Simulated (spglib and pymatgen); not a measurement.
Simulated powder pattern, Co Kα, λ = 1.79026 Å (kinematic, ideal powder, no thermal factors, no anomalous dispersion; the 14 strongest lines at most, above 1 %, up to 2θ = 90°):

```json
[
 {"2θ (°)": "29.71", "I/Imax (%)": "42"},
 {"2θ (°)": "29.81", "I/Imax (%)": "21"},
 {"2θ (°)": "36.62", "I/Imax (%)": "30"},
 {"2θ (°)": "42.59", "I/Imax (%)": "19"},
 {"2θ (°)": "47.84", "I/Imax (%)": "93"},
 {"2θ (°)": "47.98", "I/Imax (%)": "100"},
 {"2θ (°)": "52.72", "I/Imax (%)": "26"},
 {"2θ (°)": "52.79", "I/Imax (%)": "40"},
 {"2θ (°)": "52.98", "I/Imax (%)": "24"},
 {"2θ (°)": "74.03", "I/Imax (%)": "13"},
 {"2θ (°)": "85.42", "I/Imax (%)": "18"},
 {"2θ (°)": "85.47", "I/Imax (%)": "14"},
 {"2θ (°)": "85.62", "I/Imax (%)": "15"},
 {"2θ (°)": "85.87", "I/Imax (%)": "15"}
]
```

Question: To which candidate does the pattern belong?
A. Al3GePd4, R3, hexagonal axes (No. 146), a = b = 6.9834 Å, c = 8.5102 Å, α = β = 90.00°, γ = 120.00°
B. LaGePd, C2/m (No. 12), a = 10.5468 Å, b = 4.5689 Å, c = 7.6747 Å, α = γ = 90.00°, β = 133.38°
C. Dy4(Al8Pd3)3, P-1 (No. 2), a = 7.4989 Å, b = 7.4995 Å, c = 13.0964 Å, α = 79.05°, β = 84.55°, γ = 60.14°
D. SmGePd, Pnma (No. 62), a = 21.5301 Å, b = 4.4458 Å, c = 7.6338 Å, α = β = γ = 90.00°

Answer: A, Al3GePd4, R3, hexagonal axes (No. 146), a = b = 6.9834 Å, c = 8.5102 Å, α = β = 90.00°, γ = 120.00°

Other candidates: LaGePd, DFT-relaxed, Materials Project mp-1222934; Dy4(Al8Pd3)3, DFT-relaxed, Materials Project mp-1212879; SmGePd, DFT-relaxed, Materials Project mp-1208689.

The structure is the DFT-relaxed one (GGA, GGA+U or r2SCAN) of Materials Project entry mp-1228473. Worked out with spglib and pymatgen to 0.01 Å.
